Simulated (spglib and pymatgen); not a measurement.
```
Tb(AlAu)2
1.0
    4.29558     0.00000     0.00000
    0.00000     4.29558     0.00000
    0.00000     0.00000    10.53254
Tb Al Au
2 4 4
Direct
  0.00000   0.50000   0.24952
  0.50000   0.00000   0.75048
  0.00000   0.00000   0.50000
  0.50000   0.50000   0.50000
  0.00000   0.50000   0.86714
  0.50000   0.00000   0.13286
  0.00000   0.00000   0.00000
  0.50000   0.50000   0.00000
  0.00000   0.50000   0.63361
  0.50000   0.00000   0.36639
```

Problem. Give the reciprocal lattice vectors (with 2π) and the volume of the Brillouin zone.

Solution. rows in 1/Å:
```
1.4627  0.0000  0.0000
0.0000  1.4627  0.0000
0.0000  0.0000  0.5965
```

Zone volume 1.276 Å⁻³.

Problem. How many irreducible k-points remain of a Γ-centred 8×8×4 mesh, with time reversal?

Solution. 45 of 256.

The structure is the DFT-relaxed one (GGA, GGA+U or r2SCAN) of Materials Project entry mp-1078833. Analysis: spglib and pymatgen, 0.01 Å.
